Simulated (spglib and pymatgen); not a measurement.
# SbBr$_{3}$ in Pnma

Space group Pnma (No. 62); a = 8.4862 Å, b = 9.9437 Å, c = 6.8742 Å, α = 90.00°, β = 90.00°, γ = 90.00°

```csv
atom,site,symmetry,x,y,z
Sb,4c,.m.,0.4938,0.2500,0.4791
Br,8d,1,0.1799,0.0660,0.1395
Br,4c,.m.,0.0769,0.2500,0.6671
```

Q: Describe the stacking of atomic layers parallel to (110) and the surface mesh of an ideal cut.

A: Surface mesh 6.874 Å × 13.073 Å, angle 90.0°, area 89.86 Å². The stacking repeats (up to a lateral shift) every 6.455 Å. Layers (atoms within 0.1 Å grouped), per mesh:

| layer | height (Å) | atoms | gap to next (Å) |
|---|---|---|---|
| 1 | 0.00 | Br | 0.38 |
| 2 | 0.38 | Br | 0.50 |
| 3 | 0.88 | Sb2 Br2 | 0.50 |
| 4 | 1.37 | Br | 0.38 |
| 5 | 1.76 | Br | 1.47 |
| 6 | 3.23 | Br | 0.38 |
| 7 | 3.61 | Br | 0.50 |
| 8 | 4.11 | Sb2 Br2 | 0.50 |
| 9 | 4.60 | Br | 0.38 |
| 10 | 4.98 | Br | 1.47 |

Coordinates from mp-570005 of the Materials Project (computed, not measured). By spglib and pymatgen, symprec 0.01 Å.
